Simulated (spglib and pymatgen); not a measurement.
Space group Fm-3m (No. 225); a = 12.5140 Å, b = 12.5140 Å, c = 12.5140 Å, α = 90.00°, β = 90.00°, γ = 90.00°

```json
[
 {"atom": "Ho", "site": "24e", "symmetry": "4m.m", "x": "0.0000", "y": "0.0000", "z": "0.2928"},
 {"atom": "Zn", "site": "4a", "symmetry": "m-3m", "x": "0.0000", "y": "0.0000", "z": "0.0000"},
 {"atom": "Zn", "site": "24d", "symmetry": "m.mm", "x": "0.0000", "y": "0.2500", "z": "0.2500"},
 {"atom": "Zn", "site": "32f", "symmetry": ".3m", "x": "0.1231", "y": "0.1231", "z": "0.1231"},
 {"atom": "Zn", "site": "32f", "symmetry": ".3m", "x": "0.3280", "y": "0.3280", "z": "0.3280"}
]
```

Primitive lattice vectors (Å):
```
0.0000  6.2570  6.2570
6.2570  0.0000  6.2570
6.2570  6.2570  0.0000
```

Q: Give the reciprocal lattice vectors (with 2π) and the volume of the Brillouin zone.

A: rows in 1/Å:
```
-0.5021   0.5021   0.5021
 0.5021  -0.5021   0.5021
 0.5021   0.5021  -0.5021
```

Zone volume 0.5063 Å⁻³.

Q: Reduce the Γ-centred 4×4×4 Monkhorst–Pack mesh by symmetry and time reversal: how many points are left?

A: 8 of 64.

Coordinates from mp-1192847 of the Materials Project (computed, not measured). Worked out with spglib and pymatgen to 0.01 Å.
